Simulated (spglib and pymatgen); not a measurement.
Simulated powder pattern, Cu Kα1, λ = 1.54056 Å (kinematic, ideal powder, no thermal factors, no anomalous dispersion; the 14 strongest lines at most, above 1 %, up to 2θ = 90°):

```csv
2θ (°),I/Imax (%)
34.56,78
38.77,45
40.12,51
41.26,100
44.53,24
46.14,35
48.54,24
52.90,19
61.92,15
64.74,20
66.49,23
72.89,29
79.77,27
89.59,18
```

### Question
To which candidate does the pattern belong?
A) Yb(MnSi)2, I4/mmm (No. 139), a = b = 3.9295 Å, c = 10.3420 Å, α = β = γ = 90.00°
B) Yb(AlGe)2, P-3m1 (No. 164), a = b = 4.1861 Å, c = 7.0710 Å, α = β = 90.00°, γ = 120.00°
C) Yb(GeRu)2, I4/mmm (No. 139), a = b = 4.2770 Å, c = 9.9225 Å, α = β = γ = 90.00°
D) Yb(MnGe)6, P6/mmm (No. 191), a = b = 5.1866 Å, c = 8.1319 Å, α = β = 90.00°, γ = 120.00°

### Answer
D, Yb(MnGe)6, P6/mmm (No. 191), a = b = 5.1866 Å, c = 8.1319 Å, α = β = 90.00°, γ = 120.00°

Other candidates: Yb(MnSi)2, DFT-relaxed, Materials Project mp-13398; Yb(GeRu)2, DFT-relaxed, Materials Project mp-21366; Yb(AlGe)2, DFT-relaxed, Materials Project mp-4041.

Structure: Materials Project mp-1104772, relaxed with DFT. By spglib and pymatgen, symprec 0.01 Å.
